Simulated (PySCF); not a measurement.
The numbers are results of PBE-D3(BJ)/def2-TZVP // B3LYP-D3(BJ)/def2-TZVP in PySCF, not measurements. Isolated molecules, 0 K electronic values unless said otherwise. One relaxed conformer stands for a flexible species; it need not be the lowest. Excitations are Tamm–Dancoff values on a coarser integration grid. The basis has no diffuse functions, so Rydberg states are missing or too high.

Reference species (SMILES): `C1=C(CO1)O` (H–O–C–C torsion 0°) (neutral, multiplicity 1).

| Property | Value |
|---|---|
| S1 excitation (TDA) | 4.39 eV |
| HOMO–LUMO gap | 4.32 eV |

Changed species: `O=C/C=C\O` (O–C–C–C torsion 0°, C–C–O–H torsion 0°).

### Question
Give the shifts of the S1 excitation (TDA) and HOMO–LUMO gap.

### Answer
the S1 excitation (TDA) falls by 0.78 eV, to 3.61 eV; the HOMO–LUMO gap drops by 0.87 eV, to 3.45 eV.
